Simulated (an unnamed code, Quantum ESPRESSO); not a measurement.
# Ir(100) under a row of overlayers, part 7 of 9

Which overlayers raise and which lower the work function of Ir(100), and does electronegativity predict it?

Quantum ESPRESSO 7.5; plane-wave DFT, PBE, GBRV ultrasoft pseudopotentials; geometry by the unnamed code with PAW datasets.

So far. Step 9 (Ground state, S overlayer): The covered face stands at 4.33 eV against 5.56 eV when clean. Step 9 (Ground state, S overlayer): Inside the slab this potential holds the local part of the pseudopotentials, which can be repulsive at the nuclei; only its value in the vacuum has a meaning of its own.

## Step 10: Projected density of states, S overlayer

Input file S.pdos.in:

```
&projwfc
  prefix = 'S.esm'
  outdir = './out'
  filpdos = 'S.pdos'
  Emin = -12.941
  Emax = -0.941
  DeltaE = 0.1
  ngauss = 0
  degauss = 0.01
/
```

Launch:

```
> OMP_NUM_THREADS=1 mpirun -n 4 projwfc.x -in S.pdos.in > S.pdos.out
```

Numbers of over 12 decimals in the logs are rounded to 6 here.

What it wrote:

```text
[banner, memory and clock lines left out]
Program PROJWFC v.7.5 starts

          URL

     ./out/S.esm.save/

     IMPORTANT: XC functional enforced from input :
     Exchange-correlation= PBE
                           (   1   4   3   4   0   0   0)
     Any further DFT definition will be discarded
     Please, verify this is what you really want

     negative rho (up, down):  1.562E+00 0.000E+00

     Gaussian broadening (read from input): ngauss,degauss=   0    0.010000

     Calling projwave ....
     one sub-group per band group will be used

     linear algebra parallelized on   4 procs

  Problem Sizes
  natomwfc =           64
  nx       =           32
  nbnd     =           49
  nkstot   =           21
  npwx     =         1438
  nkb      =          123

     Atomic states used for projection
     (read from pseudopotential files):

     state #   1: atom   1 (Ir ), wfc  1 (l=1 m= 1)
     state #   2: atom   1 (Ir ), wfc  1 (l=1 m= 2)
     state #   3: atom   1 (Ir ), wfc  1 (l=1 m= 3)
     state #   4: atom   1 (Ir ), wfc  2 (l=2 m= 1)
     state #   5: atom   1 (Ir ), wfc  2 (l=2 m= 2)
     state #   6: atom   1 (Ir ), wfc  2 (l=2 m= 3)
     state #   7: atom   1 (Ir ), wfc  2 (l=2 m= 4)
     state #   8: atom   1 (Ir ), wfc  2 (l=2 m= 5)
     state #   9: atom   1 (Ir ), wfc  3 (l=0 m= 1)
     state #  10: atom   1 (Ir ), wfc  4 (l=1 m= 1)
     state #  11: atom   1 (Ir ), wfc  4 (l=1 m= 2)
     state #  12: atom   1 (Ir ), wfc  4 (l=1 m= 3)
     state #  13: atom   2 (Ir ), wfc  1 (l=1 m= 1)
     state #  14: atom   2 (Ir ), wfc  1 (l=1 m= 2)
     state #  15: atom   2 (Ir ), wfc  1 (l=1 m= 3)
     state #  16: atom   2 (Ir ), wfc  2 (l=2 m= 1)
     state #  17: atom   2 (Ir ), wfc  2 (l=2 m= 2)
     state #  18: atom   2 (Ir ), wfc  2 (l=2 m= 3)
     state #  19: atom   2 (Ir ), wfc  2 (l=2 m= 4)
     state #  20: atom   2 (Ir ), wfc  2 (l=2 m= 5)
     state #  21: atom   2 (Ir ), wfc  3 (l=0 m= 1)
     state #  22: atom   2 (Ir ), wfc  4 (l=1 m= 1)
     state #  23: atom   2 (Ir ), wfc  4 (l=1 m= 2)
     state #  24: atom   2 (Ir ), wfc  4 (l=1 m= 3)
     state #  25: atom   3 (Ir ), wfc  1 (l=1 m= 1)
     state #  26: atom   3 (Ir ), wfc  1 (l=1 m= 2)
     state #  27: atom   3 (Ir ), wfc  1 (l=1 m= 3)
     state #  28: atom   3 (Ir ), wfc  2 (l=2 m= 1)
     state #  29: atom   3 (Ir ), wfc  2 (l=2 m= 2)
     state #  30: atom   3 (Ir ), wfc  2 (l=2 m= 3)
     state #  31: atom   3 (Ir ), wfc  2 (l=2 m= 4)
     state #  32: atom   3 (Ir ), wfc  2 (l=2 m= 5)
     state #  33: atom   3 (Ir ), wfc  3 (l=0 m= 1)
     state #  34: atom   3 (Ir ), wfc  4 (l=1 m= 1)
     state #  35: atom   3 (Ir ), wfc  4 (l=1 m= 2)
     state #  36: atom   3 (Ir ), wfc  4 (l=1 m= 3)
     state #  37: atom   4 (Ir ), wfc  1 (l=1 m= 1)
     state #  38: atom   4 (Ir ), wfc  1 (l=1 m= 2)
     state #  39: atom   4 (Ir ), wfc  1 (l=1 m= 3)
     state #  40: atom   4 (Ir ), wfc  2 (l=2 m= 1)
     state #  41: atom   4 (Ir ), wfc  2 (l=2 m= 2)
     state #  42: atom   4 (Ir ), wfc  2 (l=2 m= 3)
     state #  43: atom   4 (Ir ), wfc  2 (l=2 m= 4)
     state #  44: atom   4 (Ir ), wfc  2 (l=2 m= 5)
     state #  45: atom   4 (Ir ), wfc  3 (l=0 m= 1)
     state #  46: atom   4 (Ir ), wfc  4 (l=1 m= 1)
     state #  47: atom   4 (Ir ), wfc  4 (l=1 m= 2)
     state #  48: atom   4 (Ir ), wfc  4 (l=1 m= 3)
     state #  49: atom   5 (Ir ), wfc  1 (l=1 m= 1)
     state #  50: atom   5 (Ir ), wfc  1 (l=1 m= 2)
     state #  51: atom   5 (Ir ), wfc  1 (l=1 m= 3)
     state #  52: atom   5 (Ir ), wfc  2 (l=2 m= 1)
     state #  53: atom   5 (Ir ), wfc  2 (l=2 m= 2)
     state #  54: atom   5 (Ir ), wfc  2 (l=2 m= 3)
     state #  55: atom   5 (Ir ), wfc  2 (l=2 m= 4)
     state #  56: atom   5 (Ir ), wfc  2 (l=2 m= 5)
     state #  57: atom   5 (Ir ), wfc  3 (l=0 m= 1)
     state #  58: atom   5 (Ir ), wfc  4 (l=1 m= 1)
     state #  59: atom   5 (Ir ), wfc  4 (l=1 m= 2)
     state #  60: atom   5 (Ir ), wfc  4 (l=1 m= 3)
     state #  61: atom   6 (S  ), wfc  1 (l=0 m= 1)
     state #  62: atom   6 (S  ), wfc  2 (l=1 m= 1)
     state #  63: atom   6 (S  ), wfc  2 (l=1 m= 2)
     state #  64: atom   6 (S  ), wfc  2 (l=1 m= 3)

[... projections of each state ...]
Lowdin Charges:

     Atom #   1: total charge =  14.9785, s =  0.4223,
     Atom #   1: total charge =  14.9785, p =  6.8343, pz=  2.1985, px=  2.3179, py=  2.3179,
     Atom #   1: total charge =  14.9785, d =  7.7218, dz2=  1.6481, dxz=  1.5340, dyz=  1.5340, dx2-y2=  1.4879, dxy=  1.5179,
     Atom #   2: total charge =  14.9929, s =  0.3281,
     Atom #   2: total charge =  14.9929, p =  7.0370, pz=  2.3691, px=  2.3340, py=  2.3340,
     Atom #   2: total charge =  14.9929, d =  7.6278, dz2=  1.6535, dxz=  1.4342, dyz=  1.4342, dx2-y2=  1.4961, dxy=  1.6099,
     Atom #   3: total charge =  14.9841, s =  0.3254,
     Atom #   3: total charge =  14.9841, p =  7.0135, pz=  2.3389, px=  2.3373, py=  2.3373,
     Atom #   3: total charge =  14.9841, d =  7.6452, dz2=  1.6293, dxz=  1.4664, dyz=  1.4664, dx2-y2=  1.4607, dxy=  1.6223,
     Atom #   4: total charge =  15.0406, s =  0.3275,
     Atom #   4: total charge =  15.0406, p =  7.0162, pz=  2.3481, px=  2.3341, py=  2.3341,
     Atom #   4: total charge =  15.0406, d =  7.6969, dz2=  1.6093, dxz=  1.4841, dyz=  1.4841, dx2-y2=  1.4410, dxy=  1.6784,
     Atom #   5: total charge =  15.3416, s =  0.3912,
     Atom #   5: total charge =  15.3416, p =  7.1473, pz=  2.3927, px=  2.3773, py=  2.3773,
     Atom #   5: total charge =  15.3416, d =  7.8031, dz2=  1.7128, dxz=  1.4694, dyz=  1.4694, dx2-y2=  1.5731, dxy=  1.5785,
     Atom #   6: total charge =   5.5093, s =  1.6174,
     Atom #   6: total charge =   5.5093, p =  3.8919, pz=  1.4137, px=  1.2391, py=  1.2391,
     Atom #   6: total charge =   5.5093, d =  0.0000, dz2=  0.0000, dxz=  0.0000, dyz=  0.0000, dx2-y2=  0.0000, dxy=  0.0000,
     Spilling Parameter:   0.0019

Note: The following floating-point exceptions are signalling: IEEE_DIVIDE_BY_ZERO IEEE_UNDERFLOW_FLAG IEEE_DENORMAL
Note: The following floating-point exceptions are signalling: IEEE_DIVIDE_BY_ZERO IEEE_UNDERFLOW_FLAG IEEE_DENORMAL
Note: The following floating-point exceptions are signalling: IEEE_DIVIDE_BY_ZERO IEEE_UNDERFLOW_FLAG IEEE_DENORMAL
Note: The following floating-point exceptions are signalling: IEEE_DIVIDE_BY_ZERO IEEE_UNDERFLOW_FLAG IEEE_DENORMAL
```

Numbers from this step:

| Item | Value |
| --- | --- |
| spilling of the projection | 0.0019 |

Projected DOS an atom over height of the atomic layer and energy from the Fermi level. Columns are the atomic layers from the bottom up.

Values in states/eV, 22 rows by 6 columns, each cell a mean:
```
1.38 1.57 1.27 1.04 0.67 0.45
1.42 1.25 1.50 1.38 1.29 0.68
1.31 0.86 0.96 1.14 1.17 0.55
1.98 1.21 0.87 1.00 1.00 0.46
1.64 0.79 0.84 0.94 0.59 0.28
2.03 1.11 0.98 1.00 0.68 0.23
1.49 0.84 1.14 1.05 0.67 0.23
1.62 1.02 1.10 1.49 0.76 0.30
1.99 0.74 0.78 0.83 0.84 0.17
1.19 1.07 1.07 1.26 1.54 0.40
1.53 1.80 1.71 1.29 1.18 0.45
1.18 1.44 1.86 1.59 1.77 0.65
1.06 1.12 1.53 1.51 1.44 0.59
0.81 1.05 1.13 1.26 1.20 0.60
1.09 1.31 1.02 1.32 1.13 0.46
0.71 1.00 0.81 1.07 0.95 0.55
0.72 1.59 1.02 1.01 0.83 0.54
0.67 1.45 1.00 1.02 1.09 0.55
0.58 1.51 1.50 1.13 1.06 0.41
0.23 0.78 1.03 0.78 0.95 0.60
0.21 0.69 0.92 0.70 0.78 0.39
0.09 0.23 0.28 0.26 0.60 0.50
```
Columns: height of the atomic layer (Å) from -4.67 to 4.67 (not evenly spaced); rows upwards: energy from the Fermi level (eV) from -8.00 to 1.10.

The atomic orbitals miss 0.2 % of the occupied states; for empty states the projections can miss much more.

## Step 11: Geometry from the unnamed code, Se overlayer

Level of this step: plane-wave DFT, PBE, unnamed-code PAW (unnamed code).

System of this step: Ir(100), 5 layers, one monolayer of Se on hollow sites. The cell holds 6 atoms: 5 Ir and 1 Se. Its edges and angles: a = 2.715 Å, b = 2.715 Å, c = 26.680 Å, α = 90.0°, β = 90.0°, γ = 90.0°. It derives from Ir. Vacuum lies along c.

Input file input.yaml:

```yaml
crystal:
  lattice:
    - [2.7152900398, 0.0, 0.0]
    - [0.0, 2.7152900398, 0.0]
    - [0.0, 0.0, 26.68]
  atoms:
    - { symbol: Ir, position: [0.0, 0.0, 0.3110944528] }
    - { symbol: Ir, position: [0.5, 0.5, 0.3830584708] }
    - { symbol: Ir, position: [0.0, 0.0, 0.4550224888] }
    - { symbol: Ir, position: [0.5, 0.5, 0.5269865067] }
    - { symbol: Ir, position: [0.0, 0.0, 0.5989505247] }
    - { symbol: Se, position: [0.5, 0.5, 0.6652160769] }
kpoints:
  mp_grid: { grid: [10, 10, 1] }
hamiltonian:
  xc: pbe
scf:
  occupations: { method: fermi_dirac, width: 0.1 }
  convergence: { dr2_threshold: 1.0e-08 }
efield:
  axis: 3
  dipole_correction: true
  ramp_position: 0.97
  ramp_width: 0.04
relax:
  f_tol: 0.01
  constraints: [{ sites: [0, 1, 2] }]
output:
  write_potential: true
  write_density: true
  volumetric_format: npy
```

Launch:

```
> dft run input.yaml --threads 4 --pin off --max-ram 8192MiB --backend cpu --events-out ev --progress --plain --runs-dir out
```

What it wrote:

```text
[...]
Crystal: 6 atoms, lattice volume = 196.706 Å³
Basis set: ecut = 420 eV, 3917 PW (Γ), exchange–correlation on 40×40×360 points (8 copies of the dense FFT grid, shifted against one another)
Bands: 61, of which v1, the nominal top of the filled ones, is band 51 counted from 1 (50 counted from 0)
Symmetry: 8 space group operations
[...]
atoms:
    - { symbol: Ir, position: [0.0, 0.0, 0.3110944528] }
    - { symbol: Ir, position: [0.500000, 0.500000, 0.3830584708] }
    - { symbol: Ir, position: [0.0, 0.0, 0.455022] }
    - { symbol: Ir, position: [0.500000, 0.500000, 0.529027] }
    - { symbol: Ir, position: [3.0728024396699412e-18, 0, 0.600560] }
    - { symbol: Se, position: [0.500000, 0.500000, 0.675230] }
[key lines of the parts left out:]
SCF converged after 6 iterations
Free energy (F): -65143.326543 eV
Fermi energy:    7.867185 eV
Dipole field:    D = 0.056129 V/Å  (p = 0.061016 e·Å, saw-weighted, corrected)
Work function:   Φ+ = 4.0652 eV   Φ− = 5.5627 eV
```

Elapsed: 25 s, on 4 threads; peak memory 0.68 GiB.

Relaxation path:

| step | energy less that of the first step (eV) | largest force component (eV/Å) |
| --- | --- | --- |
| 1 | 0.0000 | 0.9180 |
| 2 | -0.0753 | 0.6081 |
| 3 | -0.0933 | 0.3642 |
| 4 | -0.1023 | 0.0291 |
| 5 | -0.1024 | 0.0096 |

Forces are held to the 8 operations that the run works with; a distortion that breaks them can't arise in this run.

The atoms that moved most (Å):

```csv
atom,dx,dy,dz,length
Se6,0.000,0.000,0.267,0.267
Ir4,0.000,0.000,0.054,0.054
Ir5,0.000,0.000,0.043,0.043
```

The relaxed structure:

```xyz
6
Lattice="2.7153 0.0000 0.0000 0.0000 2.7153 0.0000 0.0000 0.0000 26.6800" Properties=species:S:1:pos:R:3
Ir    0.0000    0.0000    8.3000
Ir    1.3576    1.3576   10.2200
Ir    0.0000    0.0000   12.1400
Ir    1.3576    1.3576   14.1144
Ir    0.0000    0.0000   16.0229
Se    1.3576    1.3576   18.0151
```

The relaxation lowers the energy by 17 meV an atom. Held were the atoms numbered 1, 2 and 3; the forces quoted are those on the free ones.

This step gave:

| Item | Value |
| --- | --- |
| free energy | -65143.3265 eV |
| energy at zero smearing | -65143.2267 eV |
| smearing term TS | 0.1997 eV |
| Fermi energy | 7.867 eV |
| work function of the upper face | 4.065 eV |
| work function of the lower face | 5.563 eV |
| dipole along the normal | 0.06102 e·Å |

[end of part 7 of 9]

[Logs are printed without paths, hosts, clocks, repeated set-up lines and the standing remarks that a program may print on its own settings, such as how far it seeks lower states.]

[Hosts, paths, dates, database ids (printed as entryN), source tags and the programs' standing remarks are cut or masked in the printed files.]

[Maps of the electrostatic potential energy from the unnamed code leave out the sawtooth potential of an applied field or a dipole correction, so their vacuum need not be flat; planar profiles and work functions include it.]
